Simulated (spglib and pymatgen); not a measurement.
```yaml
crystal:
  lattice:
    - [0.00000, 4.24938, 4.24938]
    - [4.24938, 0.00000, 4.24938]
    - [4.24938, 4.24938, 0.00000]
  atoms:
    - { symbol: Dy, position: [0.25000, 0.25000, 0.25000] }
    - { symbol: Dy, position: [0.00000, 0.00000, 0.00000] }
    - { symbol: Mg, position: [0.62500, 0.12500, 0.62500] }
    - { symbol: Mg, position: [0.62500, 0.62500, 0.62500] }
    - { symbol: Mg, position: [0.12500, 0.62500, 0.62500] }
    - { symbol: Mg, position: [0.62500, 0.62500, 0.12500] }
```

Q: Compute the reciprocal basis b1, b2, b3 (a_i·b_j = 2π δ_ij).

A: rows in 1/Å:
```
-0.7393   0.7393   0.7393
 0.7393  -0.7393   0.7393
 0.7393   0.7393  -0.7393
```

Zone volume 1.616 Å⁻³.

Q: How many irreducible k-points remain of a Γ-centred 8×8×8 mesh, with time reversal?

A: 29 of 512.

The structure is the DFT-relaxed one (GGA, GGA+U or r2SCAN) of Materials Project entry mp-1183802. (spglib and pymatgen; tolerance 0.01 Å.)
